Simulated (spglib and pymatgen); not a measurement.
# LiCoAs in P4/nmm

Space group P4/nmm, origin choice 1 (No. 129); a = 3.7080 Å, b = 3.7080 Å, c = 6.1216 Å, α = 90.00°, β = 90.00°, γ = 90.00°

```
atom  site  symmetry       x       y       z
----  ----  --------  ------  ------  ------
Li      2c       4mm  0.5000  0.0000  0.3292
Co      2a      -4m2  0.0000  0.0000  0.0000
As      2c       4mm  0.0000  0.5000  0.2279
```

Question: List all atoms of the conventional cell.

Answer: 6 atoms, in fractional coordinates:

```csv
atom,x,y,z
Li,0.0000,0.5000,0.6708
Li,0.5000,0.0000,0.3292
Co,0.0000,0.0000,0.0000
Co,0.5000,0.5000,0.0000
As,0.0000,0.5000,0.2279
As,0.5000,0.0000,0.7721
```

The structure is the DFT-relaxed one (GGA, GGA+U or r2SCAN) of Materials Project entry mp-20698. Analysis: spglib and pymatgen, 0.01 Å.
